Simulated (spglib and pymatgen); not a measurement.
Simulated powder pattern, Cu Kα, λ = 1.54184 Å (kinematic, ideal powder, no thermal factors, no anomalous dispersion; the 14 strongest lines at most, above 1 %, up to 2θ = 90°):

| 2θ (°) | I/Imax (%) |
|---|---|
| 30.93 | 100 |
| 32.19 | 27 |
| 32.68 | 31 |
| 38.23 | 24 |
| 38.65 | 65 |
| 40.80 | 28 |
| 44.54 | 22 |
| 52.89 | 13 |
| 53.22 | 16 |
| 56.01 | 11 |
| 60.12 | 12 |
| 61.98 | 16 |
| 62.78 | 15 |
| 77.62 | 16 |

Problem. Which structure gives this pattern?
(A) EuPd2, Fd-3m, origin choice 1 (No. 227), a = b = c = 7.7710 Å, α = β = γ = 90.00°
(B) GePd2, P-62m (No. 189), a = b = 6.6931 Å, c = 3.4979 Å, α = β = 90.00°, γ = 120.00°
(C) EuPd, Cmcm (No. 63), a = 4.0682 Å, b = 11.1226 Å, c = 4.4235 Å, α = β = γ = 90.00°
(D) P2Pd, C2/c (No. 15), a = 6.8900 Å, b = 5.8575 Å, c = 5.8812 Å, α = γ = 90.00°, β = 121.70°

Solution. C, EuPd, Cmcm (No. 63), a = 4.0682 Å, b = 11.1226 Å, c = 4.4235 Å, α = β = γ = 90.00°

Other candidates: GePd2, DFT-relaxed, Materials Project mp-423; P2Pd, DFT-relaxed, Materials Project mp-28266; EuPd2, DFT-relaxed, Materials Project mp-1854.

Structure: Materials Project mp-1018147, relaxed with DFT. Analysis: spglib and pymatgen, 0.01 Å.
